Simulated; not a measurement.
The structure below was handed to an optimiser as a first guess. [ZrF2(CH3)]+, start shape: trigonal planar.

```xyz
7

Zr     0.6474     1.1214     0.0000
F      3.0433     1.1214     0.0000
F     -0.5505     3.1963     0.0000
C     -0.6486    -1.1234     0.0000
H     -0.8305    -1.4385    -1.0275
H     -0.0599    -1.8834     0.5137
H     -1.6011    -0.9936     0.5137
```
Charge +1, spin multiplicity 1.

Describe the outcome of relaxing it with PBE0-D3(BJ)/def2-TZVP with def2 ECPs, restricted as run.

After 15 energy evaluations the energy has fallen by 136.9 kcal/mol and the intended bonds are there, in a shape that is pyramidal, angles summing to 321°. The end point (Cs): first-order saddle, 52i cm⁻¹. The lowest imaginary mode moves mainly H5, H7, H6. The symmetry of the start probably held the run here.
Pushed off the saddle, the structure relaxes by a further 0.22 kcal/mol and now the bonds are those of the previous point, in a shape that is pyramidal, angles summing to 319° (now against before: another conformation, F–Zr–C–H torsions 58/61/177° against 4/121°). The end point (Cs): minimum.

Final geometry:
Distances (Å): Zr1–F2 1.841, Zr1–F3 1.841, Zr1–C4 2.126, C4–H5 1.099, C4–H6 1.099, C4–H7 1.098; angles (°): F2–Zr1–F3 110.7, F2–Zr1–C4 103.9, F3–Zr1–C4 103.9, Zr1–C4–H5 110.3, Zr1–C4–H6 110.3, Zr1–C4–H7 110.8, H5–C4–H6 109.8, H5–C4–H7 107.8, H6–C4–H7 107.8.

Bonds are judged by distance (1.2 times the sum of covalent radii, 1.32 for bridging hydrogen, 1.5 where pieces are held stiffly; atoms across a flat four-ring of two O, N, S or halogen bridges, and doubly bridged s-block atoms, are not joined).

The first relaxation and Hessian took around 3 core-minutes (rough).
